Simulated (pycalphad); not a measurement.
Computed with pycalphad from the COST 507 light-alloy database (1999), at 1 atm. The database dates from 1999; later assessments differ in places, in temperatures and in the compounds included. Diffusion is slow at the low end, where real alloys seldom reach equilibrium.

How does the equilibrium phase assembly of Cu-24.1Y (wt.%) change on cooling from 2000 K to 500 K?


```
T (K)    phases above   phases below
------  -------------  -------------
1241.0         liquid  CU4Y + liquid
1183.9  CU4Y + liquid    CU4Y + CU6Y
```
Changes were sought between steps of 75 K, so a narrower field can be missed.

Database names, with the compositions (at.%) that they take in these runs: CU4Y: Cu 80 Y 20; CU6Y: Cu 84 Y 15.
